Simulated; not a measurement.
Subject: the energy of configuration A over configuration B. The value is E(A) − E(B).

Cell A: a supercell of 64 sites of TiN (rock salt, Fm-3m) with N off the lattice sites (4 Ti at 1.88 Å and 4 N at 2.14 Å); partly filled levels (a metallic host or states in the gap) with PBE; an odd number of electrons; spin state with PBE: no moments, k-point mesh 3×3×3.
```
CELL_PARAMETERS angstrom
      8.49406     0.00000     0.00000
      0.00000     8.49406     0.00000
      0.00000     0.00000     8.49406
ATOMIC_POSITIONS crystal
  Ti 0.99856 0.00144 0.00144
  N  0.24886 0.00194 0.00194
  Ti 0.99856 0.24856 0.24856
  N  0.24886 0.24806 0.24806
  Ti 0.25005 0.00004 0.24996
  N  0.99970 0.00030 0.24970
  Ti 0.25005 0.24996 0.00004
  N  0.99970 0.24970 0.00030
  Ti 0.99996 0.00004 0.50005
  N  0.24942 0.99864 0.49942
  Ti 0.99996 0.24996 0.74995
  N  0.24942 0.25136 0.75058
  Ti 0.24840 0.00289 0.75160
  N  0.99806 0.00194 0.75114
  Ti 0.24840 0.24711 0.49840
  N  0.99806 0.24806 0.49886
  Ti 0.99996 0.50005 0.00004
  N  0.24942 0.49942 0.99864
  Ti 0.99996 0.74995 0.24996
  N  0.24942 0.75058 0.25136
  Ti 0.24840 0.49840 0.24711
  N  0.99806 0.49886 0.24806
  Ti 0.24840 0.75160 0.00289
  N  0.99806 0.75114 0.00194
  Ti 0.99711 0.49840 0.49840
  N  0.22962 0.47962 0.47962
  Ti 0.99711 0.75160 0.75160
  N  0.22962 0.77038 0.77038
  Ti 0.24714 0.49714 0.75286
  N  0.00136 0.49942 0.75058
  Ti 0.24714 0.75286 0.49714
  N  0.00136 0.75058 0.49942
  Ti 0.49995 0.00004 0.00004
  N  0.75030 0.00030 0.00030
  Ti 0.49995 0.24996 0.24996
  N  0.75030 0.24970 0.24970
  Ti 0.75144 0.00144 0.24856
  N  0.50114 0.00194 0.24806
  Ti 0.75144 0.24856 0.00144
  N  0.50114 0.24806 0.00194
  Ti 0.50160 0.00289 0.49840
  N  0.75194 0.00194 0.49886
  Ti 0.50160 0.24711 0.75160
  N  0.75194 0.24806 0.75114
  Ti 0.75004 0.00004 0.74995
  N  0.50058 0.99864 0.75058
  Ti 0.75004 0.24996 0.50005
  N  0.50058 0.25136 0.49942
  Ti 0.50160 0.49840 0.00289
  N  0.75194 0.49886 0.00194
  Ti 0.50160 0.75160 0.24711
  N  0.75194 0.75114 0.24806
  Ti 0.75004 0.50005 0.24996
  N  0.50058 0.49942 0.25136
  Ti 0.75004 0.74995 0.00004
  N  0.50058 0.75058 0.99864
  Ti 0.50286 0.49714 0.49714
  N  0.74864 0.49942 0.49942
  Ti 0.50286 0.75286 0.75286
  N  0.74864 0.75058 0.75058
  Ti 0.75289 0.49840 0.75160
  N  0.52038 0.47962 0.77038
  Ti 0.75289 0.75160 0.49840
  N  0.52038 0.77038 0.47962
  N  0.37500 0.62500 0.62500
```

Cell B: a supercell of 64 sites of TiN (rock salt, Fm-3m) with N off the lattice sites (1 N at 1.33 Å); partly filled levels (a metallic host or states in the gap) with PBE; an odd number of electrons; spin state with PBE: no moments, k-point mesh 3×3×3.
```xyz
65
Lattice="8.4941 0.0000 0.0000 0.0000 8.4941 0.0000 0.0000 0.0000 8.4941" Properties=species:S:1:pos:R:3 pbc="T T T"
Ti    -0.0086    -0.0030    -0.0030
N      2.1235     0.0000     0.0000
Ti    -0.0138     2.1097     2.1097
N      2.1126     2.0715     2.0715
Ti     2.1205    -0.0124     2.0942
N     -0.0097    -0.0092     2.1138
Ti     2.1205     2.0942    -0.0124
N     -0.0097     2.1138    -0.0092
Ti    -0.0293    -0.0124     4.2440
N      2.1235     0.0000     4.2470
Ti     0.0024     2.1259     6.3535
N      2.1235     2.1433     6.3508
Ti     2.1266     0.0124     6.3999
N     -0.0048     0.0000     6.3753
Ti     2.1142     1.9791     4.2377
N     -0.0520     2.0715     4.2361
Ti    -0.0293     4.2440    -0.0124
N      2.1235     4.2470     0.0000
Ti     0.0024     6.3535     2.1259
N      2.1235     6.3508     2.1433
Ti     2.1142     4.2377     1.9791
N     -0.0520     4.2361     2.0715
Ti     2.1266     6.3999     0.0124
N     -0.0048     6.3753     0.0000
Ti    -0.1445     4.2377     4.2377
Ti     0.0171     6.3682     6.3682
N      2.1344     6.4225     6.4225
Ti     2.1328     4.2564     6.5150
N      0.0198     4.2470     6.3508
Ti     2.1328     6.5150     4.2564
N      0.0198     6.3508     4.2470
Ti     4.2557     0.0030     0.0030
N      6.3705     0.0000     0.0000
Ti     4.2299     2.1259     2.1259
N      6.3613     2.1138     2.1138
Ti     6.3675    -0.0030     2.1149
N      4.2518     0.0000     2.1188
Ti     6.3675     2.1149    -0.0030
N      4.2518     2.1188     0.0000
Ti     4.2763     0.0124     4.2501
N      6.3705     0.0000     4.2470
Ti     4.2446     2.1406     6.3682
N      6.3705     2.1188     6.3753
Ti     6.3735     0.0030     6.3792
N      4.2567     0.0092     6.3803
Ti     6.3581     2.0942     4.2440
N      4.2273     2.1433     4.2470
Ti     4.2763     4.2501     0.0124
N      6.3705     4.2470     0.0000
Ti     4.2446     6.3682     2.1406
N      6.3705     6.3753     2.1188
Ti     6.3581     4.2440     2.0942
N      4.2273     4.2470     2.1433
Ti     6.3735     6.3792     0.0030
N      4.2567     6.3803     0.0092
Ti     4.3914     4.2564     4.2564
N      6.3705     4.2470     4.2470
Ti     4.2608     6.3843     6.3843
N      6.3798     6.3803     6.3803
Ti     6.3829     4.2501     6.3999
N      4.2990     4.2579     6.4225
Ti     6.3829     6.3999     4.2501
N      4.2990     6.4225     4.2579
N      2.5079     4.6314     4.6314
N      1.7390     3.8626     3.8626
```

Computed with an electronic-structure code (plane waves, PAW), the program's default PAW set, cutoff 420 eV, 500 eV for r2SCAN. The structures are at rest with PBE, within the held lattices; other levels are single points on them. Neutral cells; Fermi-Dirac smearing of at most 0.05 eV in the solids, energies taken to zero width. The lattices are those relaxed with PBE, so at other levels the solids can be strained, which adds to the spread. Larger cells are relaxed from a start prepared with the learned potential CHGNet, on a coarser mesh till forces fall under 0.03 eV/Å, which some starts already meet. A dispersion term (D3(BJ), or D4 for r2SCAN) was computed beside these levels and is taken off wherever the name lacks it. Static lattices, no vibrational contributions. No structure search was made; lower ones may exist. No correction for cell size. Cell A has symmetry P-43m and got no random move, so less symmetric positions, which may lie lower, weren't tried. Cell B has symmetry R-3m and got no random move, so less symmetric positions, which may lie lower, weren't tried.

Problem. Predict the value from r2SCAN.

Solution. 0.42 eV for A less B, so B lies lower.

Problem. How does the value move with the functional?

Solution. 
```
Method  value (eV)  less r2SCAN
------  ----------  -----------
PBE           0.49         0.07
```

The levels span 0.07 eV, from r2SCAN (0.42) to PBE (0.49).

The program is a code for electronic structure.
